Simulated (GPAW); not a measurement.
# Al2Se2 monolayer: work function by functional and basis

Wanted: work functions and dipole of Al2Se2 monolayer, with the cost of each level. Where a layer proves gapped, the work function hangs on where the smearing puts the Fermi level, and the band edges take its place.

Program: GPAW 26.7.0. Level of theory: GPAW, PAW setups; layer in a repeated cell with vacuum, relaxation of atoms and in-plane cell, in the first sound run; inputs show where later runs differ. Results are calculated unless marked as measured.

### Step 1. The structure

The cell holds 4 atoms: 2 Se and 2 Al. Cell: a = 3.806 Å, b = 3.806 Å, c = 22.540 Å, α = 90.0°, β = 90.0°, γ = 120.0°. Vacuum lies along c.

### Step 2. Relaxing the atoms

Forces are removed first; all later runs use this geometry.

Contents of run.py:

```python
import json
import numpy as np
from ase import Atoms
from ase.filters import FrechetCellFilter
from ase.optimize import BFGS
from gpaw import GPAW, PW

slab = Atoms(
    ['Se', 'Al', 'Al', 'Se'],
    positions=[
        [-0.00000, 2.19763, 9.00000],
        [0.00000, 0.00000, 10.06021],
        [0.00000, 0.00000, 12.48021],
        [-0.00000, 2.19763, 13.54041]],
    cell=[[3.8064, 0.0, 0.0], [-1.9032, 3.29644, 0.0], [0.0, 0.0, 22.5404]],
    pbc=[True, True, True])

slab.calc = GPAW(mode=PW(600), xc='PBE', kpts={'size': (9, 9, 1), 'gamma': True},
                 occupations={'name': 'fermi-dirac', 'width': 0.05}, nbands='200%',
                 convergence={'density': 1e-05}, maxiter=200,
                 symmetry={'tolerance': 1e-3}, txt='slab.txt')
result = {}
# The in-plane cell is free; stress needs a cell that repeats along all three vectors
path = []
opt = BFGS(FrechetCellFilter(slab, mask=[1, 1, 0, 0, 0, 1]), maxstep=0.2)
opt.attach(lambda: path.append((slab.get_potential_energy(), slab.positions.tolist(), slab.get_forces().tolist())))
result['relaxed'] = bool(opt.run(fmax=0.02, steps=45))
result['path'] = path
result['cell'] = slab.cell.tolist()
print('in-plane lattice', slab.cell.cellpar().round(4)[[0, 1, 5]])
energy = slab.get_potential_energy()
fermi = slab.calc.get_fermi_level()
v = slab.calc.get_electrostatic_potential().mean((0, 1)) - fermi
n = slab.calc.get_pseudo_density().mean((0, 1))
L = slab.cell[2, 2]
z = np.arange(len(v)) * L / len(v)
low, high = slab.positions[:, 2].min(), slab.positions[:, 2].max()
below, above = np.interp([low - 6.8, high + 6.8], z, v)
slopes = [np.interp(x, z, np.gradient(v, z)) for x in (low - 6.8, high + 6.8)]
eps = np.array([[slab.calc.get_eigenvalues(k, s) for k in range(len(slab.calc.get_ibz_k_points()))]
                for s in range(slab.calc.get_number_of_spins())]) - fermi
top, bottom = eps[eps < 0].max(), eps[eps > 0].min()
dipole = slab.get_dipole_moment()[2]
print(f'energy {energy:.4f} eV, Fermi level {fermi:.4f} eV, dipole {dipole:.5f} e A')
print(f'potential 6.8 A off the faces, from the Fermi level: lower {below:.4f} eV, upper {above:.4f} eV')
print(f'slope of the potential there: lower {slopes[0]:.5f}, upper {slopes[1]:.5f} eV/A')
print(f'nearest levels on the mesh: {top:.4f} and {bottom:.4f} eV')
print('magnetic moment', round(slab.get_magnetic_moment(), 3))
result.update(energy=energy, fermi=fermi, dipole=dipole, below=below, above=above, slopes=slopes, edges=[top, bottom],
              z=z.tolist(), v=v.tolist(), n=n.tolist(), positions=slab.positions.tolist(),
              forces=slab.get_forces(apply_constraint=False).tolist(), moments=slab.get_magnetic_moments().tolist())
json.dump(result, open('result.json', 'w'))
```

Started as:

```console
$ OMP_NUM_THREADS=1 OPENBLAS_NUM_THREADS=1 python run.py
```

Log:

```text
Step          Energy          fmax
BFGS:    0      -17.143934        0.730422
BFGS:    1      -17.168773        0.694477
BFGS:    2      -17.280802        0.325836
BFGS:    3      -17.289928        0.195256
BFGS:    4      -17.294526        0.239912
BFGS:    5      -17.299648        0.258577
BFGS:    6      -17.305328        0.230006
BFGS:    7      -17.310031        0.200909
BFGS:    8      -17.313148        0.173519
BFGS:    9      -17.314549        0.082165
BFGS:   10      -17.314930        0.016713
in-plane lattice [  3.7765   3.7765 120.    ]
energy -17.3149 eV, Fermi level -1.4216 eV, dipole 0.00030 e A
potential 6.8 A off the faces, from the Fermi level: lower 4.7979 eV, upper 4.7975 eV
slope of the potential there: lower 0.00008, upper 0.00011 eV/A
nearest levels on the mesh: -1.0411 and 0.9984 eV
magnetic moment 0.0
```

Run time: 4.6 min. Hardware: 1 thread of AMD EPYC 7B13 (Zen 3), shared host; peak memory 0.38 GiB.

Numbers from this step:

| Property | Result |
| --- | --- |
| dipole along the normal | 2.97e-4 e·Å |
| levels nearest the Fermi level on the mesh | -1.041, 0.9984 eV from the Fermi level |

Table of electrostatic potential energy of an electron (without an applied field's), less the Fermi level, planar mean by z:

```
z (Å)  electrostatic potential energy of an electron (without an applied field's), less the Fermi level, planar mean (eV)
    0                                                                                                                4.80
    1                                                                                                                4.80
    2                                                                                                                4.80
    3                                                                                                                4.80
    4                                                                                                                4.80
    5                                                                                                                4.80
    6                                                                                                                4.79
    7                                                                                                                4.60
    8                                                                                                               0.932
    9                                                                                                               -14.5
   10                                                                                                               -8.77
   11                                                                                                                1.51
   12                                                                                                               -2.52
   13                                                                                                               -7.79
   14                                                                                                               -10.7
   15                                                                                                                3.79
   16                                                                                                                4.74
   17                                                                                                                4.79
   18                                                                                                                4.80
   19                                                                                                                4.80
   20                                                                                                                4.80
   21                                                                                                                4.80
   22                                                                                                                4.80
```

The pseudo valence density, planar mean oscillates, so the rows of the table below give means over windows of 0.7 Å about each position, cut where the curve ends. Its maxima inside the range that stand out by 2 % of the span (Å: e/Å³): 8.45: 0.309, 9.16: 0.374, 13.38: 0.374, 14.09: 0.309. Its minima: 8.80: 0.191, 11.27: 0.0947, 13.74: 0.191.

The pseudo valence density, planar mean by z; means over each step:

```
z (Å)  pseudo valence density, planar mean (e/Å³)
 4.55                                      9.5e-6
 5.25                                      7.1e-5
 5.95                                      5.4e-4
 6.65                                     0.00428
 7.35                                      0.0342
 8.05                                       0.189
 8.75                                       0.262
 9.45                                       0.311
10.15                                       0.129
10.85                                       0.101
11.55                                      0.0985
12.25                                       0.116
12.95                                       0.274
13.65                                       0.276
14.35                                       0.227
15.05                                      0.0512
15.75                                     0.00658
16.45                                      8.2e-4
17.15                                      1.1e-4
17.85                                      1.4e-5
```

The relaxation lowered the energy of the cell by 0.171 eV (energies extrapolated to zero smearing; the optimiser's log prints free energies). The largest force left on a free atom is 0.017 eV/Å.

### Step 3. Plane waves, PBE

With the geometry fixed, the planar mean of the potential gives the vacuum level on each side.

This step: GPAW, PAW setups; slab in vacuum (GPAW 26.7.0).

The cell differs from the one that the last finished run ended in (c 22.540 → 22.918 Å).

Changes to run.py since step 2:

```diff
@@ -3,4 +3,2 @@
 from ase import Atoms
-from ase.filters import FrechetCellFilter
-from ase.optimize import BFGS
 from gpaw import GPAW, PW
@@ -10,22 +8,15 @@
     positions=[
-        [-0.00000, 2.19763, 9.00000],
-        [0.00000, 0.00000, 10.06021],
-        [0.00000, 0.00000, 12.48021],
-        [-0.00000, 2.19763, 13.54041]],
-    cell=[[3.8064, 0.0, 0.0], [-1.9032, 3.29644, 0.0], [0.0, 0.0, 22.5404]],
-    pbc=[True, True, True])
+        [-0.00000, 2.18037, 9.00000],
+        [0.00000, 0.00000, 10.16727],
+        [0.00000, -0.00000, 12.75082],
+        [-0.00000, 2.18037, 13.91808]],
+    cell=[[3.77651, -0.0, 0.0], [-1.88825, 3.27055, 0.0], [0.0, 0.0, 22.9181]],
+    pbc=[True, True, False])
 
-slab.calc = GPAW(mode=PW(600), xc='PBE', kpts={'size': (9, 9, 1), 'gamma': True},
+slab.calc = GPAW(mode=PW(400), xc='PBE', kpts={'size': (9, 9, 1), 'gamma': True},
                  occupations={'name': 'fermi-dirac', 'width': 0.05}, nbands='200%',
                  convergence={'density': 1e-05}, maxiter=200,
+                 poissonsolver={'dipolelayer': 'xy'},
                  symmetry={'tolerance': 1e-3}, txt='slab.txt')
 result = {}
-# The in-plane cell is free; stress needs a cell that repeats along all three vectors
-path = []
-opt = BFGS(FrechetCellFilter(slab, mask=[1, 1, 0, 0, 0, 1]), maxstep=0.2)
-opt.attach(lambda: path.append((slab.get_potential_energy(), slab.positions.tolist(), slab.get_forces().tolist())))
-result['relaxed'] = bool(opt.run(fmax=0.02, steps=45))
-result['path'] = path
-result['cell'] = slab.cell.tolist()
-print('in-plane lattice', slab.cell.cellpar().round(4)[[0, 1, 5]])
 energy = slab.get_potential_energy()
```

Log:

```text
energy -17.2958 eV, Fermi level -1.4825 eV, dipole -0.00002 e A
potential 6.8 A off the faces, from the Fermi level: lower 4.8019 eV, upper 4.8045 eV
slope of the potential there: lower -0.00002, upper 0.00002 eV/A
nearest levels on the mesh: -1.0366 and 1.0034 eV
magnetic moment 0.0
```

It took 16 s on 1 thread; peak memory 0.21 GiB.

This step gave:

```yaml
dipole_along_the_normal: -2.39e-5 e·Å
levels_nearest_the_fermi_level_on_the_mesh: -1.037, 1.003 eV from the Fermi level
upper_work_function: 4.805 eV
lower_work_function: 4.802 eV
upper_ionisation_energy: 5.841 eV
```

The electrostatic potential energy of an electron (without an applied field's), less the Fermi level, planar mean by z:

```csv
z (Å),"electrostatic potential energy of an electron (without an applied field's), less the Fermi level, planar mean (eV)"
0,4.80
1,4.80
2,4.80
3,4.80
4,4.80
5,4.80
6,4.80
7,4.69
8,2.55
9,-16.0
10,-8.72
11,0.296
12,-0.408
13,-8.39
14,-15.3
15,3.04
16,4.71
17,4.80
18,4.80
19,4.80
20,4.80
21,4.80
22,4.80
```

The pseudo valence density, planar mean oscillates, so the rows of the table below give means over windows of 0.64 Å about each position, cut where the curve ends. Its maxima inside the range that stand out by 2 % of the span (Å: e/Å³): 8.70: 0.299, 9.34: 0.371, 13.58: 0.371, 14.22: 0.299. Its minima: 8.91: 0.203, 11.46: 0.0947, 14.01: 0.203.

Pseudo valence density, planar mean against z; means over each step:

z (Å), pseudo valence density, planar mean (e/Å³) and a bar:
```
     4.80      0.000 
     5.44      0.000 
     6.08      0.000 
     6.72      0.003 
     7.36      0.020 ##
     8.00      0.116 ###########
     8.64      0.261 #########################
     9.28      0.309 ##############################
     9.92      0.228 ######################
    10.56      0.112 ###########
    11.20      0.098 ##########
    11.84      0.100 ##########
    12.48      0.119 ############
    13.12      0.268 ##########################
    13.76      0.287 ############################
    14.40      0.251 ########################
    15.04      0.087 ########
    15.68      0.014 #
    16.32      0.002 
    16.96      0.000 
    17.60      0.000 
    18.24      0.000
```

The layer is gapped, so the Fermi level lies somewhere inside the gap, set by smearing and numerics, and these work functions are no property of the material; the band edges below the vacuum level are. The potential is flat to 1.8e-5 eV/Å where it is read, so the vacuum is wide enough.

### Step 4. Self-consistent run: xc = "LDA"

The same geometry under LDA, to see how far the functional moves the levels against the vacuum.

Changes to run.py since step 3:

```diff
@@ -15,3 +15,3 @@
 
-slab.calc = GPAW(mode=PW(400), xc='PBE', kpts={'size': (9, 9, 1), 'gamma': True},
+slab.calc = GPAW(mode=PW(400), xc='LDA', kpts={'size': (9, 9, 1), 'gamma': True},
                  occupations={'name': 'fermi-dirac', 'width': 0.05}, nbands='200%',
```

Log:

```text
energy -19.2302 eV, Fermi level -1.7369 eV, dipole -0.00002 e A
potential 6.8 A off the faces, from the Fermi level: lower 5.0563 eV, upper 5.0589 eV
slope of the potential there: lower -0.00002, upper 0.00002 eV/A
nearest levels on the mesh: -0.9983 and 0.9591 eV
magnetic moment 0.0
```

The job ended after 17 s (1 thread; peak memory 0.2 GiB).

This step gave:

* dipole along the normal: -2.15e-5 e·Å
* levels nearest the Fermi level on the mesh: -0.9983, 0.9591 eV from the Fermi level
* upper work function: 5.059 eV
* lower work function: 5.056 eV
* upper ionisation energy: 6.057 eV

Electrostatic potential energy of an electron (without an applied field's), less the Fermi level, planar mean against z:

```csv
z (Å),"electrostatic potential energy of an electron (without an applied field's), less the Fermi level, planar mean (eV)"
0.0,5.06
0.5,5.06
1.0,5.06
1.5,5.06
2.0,5.06
2.5,5.06
3.0,5.06
3.5,5.06
4.0,5.06
4.5,5.06
5.0,5.06
5.5,5.05
6.0,5.05
6.5,5.03
7.0,4.94
7.5,4.55
8.0,2.80
8.5,-4.06
9.0,-15.8
9.5,-8.72
10.0,-8.47
10.5,-5.42
11.0,0.524
11.5,2.31
12.0,-0.174
12.5,-6.51
13.0,-8.14
13.5,-9.83
14.0,-15.0
14.5,-2.31
15.0,3.29
15.5,4.66
16.0,4.97
16.5,5.04
17.0,5.05
17.5,5.06
18.0,5.06
18.5,5.06
19.0,5.06
19.5,5.06
20.0,5.06
20.5,5.06
21.0,5.06
21.5,5.06
22.0,5.06
22.5,5.06
```

The pseudo valence density, planar mean by z:

```csv
z (Å),"pseudo valence density, planar mean (e/Å³)"
0.00,0
0.64,0
1.27,0
1.91,0
2.55,0
2.97,0
3.61,0
4.24,1.7e-6
4.88,1.0e-5
5.52,6.6e-5
6.15,4.4e-4
6.79,0.00297
7.43,0.0201
8.06,0.121
8.49,0.287
9.12,0.246
9.76,0.290
10.40,0.112
11.03,0.0995
11.67,0.0949
12.31,0.113
12.94,0.197
13.58,0.372
14.22,0.300
14.64,0.200
15.28,0.0374
15.92,0.00564
16.55,8.3e-4
17.19,1.3e-4
17.83,1.9e-5
18.46,3.1e-6
19.10,5.8e-7
19.73,0
20.16,0
20.80,0
21.43,0
22.07,0
22.71,0
```

Force by atom:

| atom | x (eV/Å) | y (eV/Å) | z (eV/Å) | size |
| --- | --- | --- | --- | --- |
| Se1 | 0.000 | 0.000 | 0.320 | 0.320 |
| Al2 | 0.000 | 0.000 | -0.142 | 0.142 |
| Al3 | 0.000 | 0.000 | 0.142 | 0.142 |
| Se4 | 0.000 | 0.000 | -0.320 | 0.320 |

The highest filled level lies 0.998 eV under the Fermi level, so the ionisation energy from the upper face is 5.059 + 0.998 = 6.057 eV, against 5.841 eV in the base run.

### Step 5. OptPBE vdW: xc = "optPBE-vdW"

The same geometry under optPBE-vdW, to see how far the functional moves the levels against the vacuum (the van der Waals functionals take revPBE setups).

Changes to run.py since step 4:

```diff
@@ -15,3 +15,3 @@
 
-slab.calc = GPAW(mode=PW(400), xc='LDA', kpts={'size': (9, 9, 1), 'gamma': True},
+slab.calc = GPAW(mode=PW(400), xc='optPBE-vdW', kpts={'size': (9, 9, 1), 'gamma': True},
                  occupations={'name': 'fermi-dirac', 'width': 0.05}, nbands='200%',
```

Log:

```text
energy -51.1772 eV, Fermi level -1.6113 eV, dipole -0.00002 e A
potential 6.8 A off the faces, from the Fermi level: lower 4.9998 eV, upper 5.0025 eV
slope of the potential there: lower -0.00002, upper 0.00002 eV/A
nearest levels on the mesh: -1.0798 and 1.0722 eV
magnetic moment 0.0
```

The job ended after 25 s (1 thread; peak memory 0.38 GiB).

Numbers from this step:

| Item | Value |
| --- | --- |
| dipole along the normal | -2.45e-5 e·Å |
| levels nearest the Fermi level on the mesh | -1.080, 1.072 eV from the Fermi level |
| upper work function | 5.003 eV |
| lower work function | 5.000 eV |
| upper ionisation energy | 6.082 eV |

Table of electrostatic potential energy of an electron (without an applied field's), less the Fermi level, planar mean by z:

| z (Å) | electrostatic potential energy of an electron (without an applied field's), less the Fermi level, planar mean (eV) |
| --- | --- |
| 0.0 | 5.00 |
| 0.5 | 5.00 |
| 1.0 | 5.00 |
| 1.5 | 5.00 |
| 2.0 | 5.00 |
| 2.5 | 5.00 |
| 3.0 | 5.00 |
| 3.5 | 5.00 |
| 4.0 | 5.00 |
| 4.5 | 5.00 |
| 5.0 | 5.00 |
| 5.5 | 5.00 |
| 6.0 | 4.99 |
| 6.5 | 4.96 |
| 7.0 | 4.86 |
| 7.5 | 4.43 |
| 8.0 | 2.64 |
| 8.5 | -4.28 |
| 9.0 | -16.0 |
| 9.5 | -8.98 |
| 10.0 | -8.75 |
| 10.5 | -5.74 |
| 11.0 | 0.225 |
| 11.5 | 2.04 |
| 12.0 | -0.480 |
| 12.5 | -6.83 |
| 13.0 | -8.42 |
| 13.5 | -10.1 |
| 14.0 | -15.3 |
| 14.5 | -2.52 |
| 15.0 | 3.14 |
| 15.5 | 4.56 |
| 16.0 | 4.89 |
| 16.5 | 4.97 |
| 17.0 | 5.00 |
| 17.5 | 5.00 |
| 18.0 | 5.00 |
| 18.5 | 5.00 |
| 19.0 | 5.00 |
| 19.5 | 5.00 |
| 20.0 | 5.00 |
| 20.5 | 5.00 |
| 21.0 | 5.00 |
| 21.5 | 5.00 |
| 22.0 | 5.00 |
| 22.5 | 5.00 |

The highest filled level lies 1.08 eV under the Fermi level, so the ionisation energy from the upper face is 5.003 + 1.08 = 6.082 eV, against 5.841 eV in the base run.

[end of part 1 of 2]

[Logs are printed without paths, hosts, clocks, repeated set-up lines and the standing remarks that a program may print on its own settings, such as how far it seeks lower states.]

[Hosts, paths, dates, database ids (printed as entryN), source tags and the programs' standing remarks are cut or masked in the printed files.]
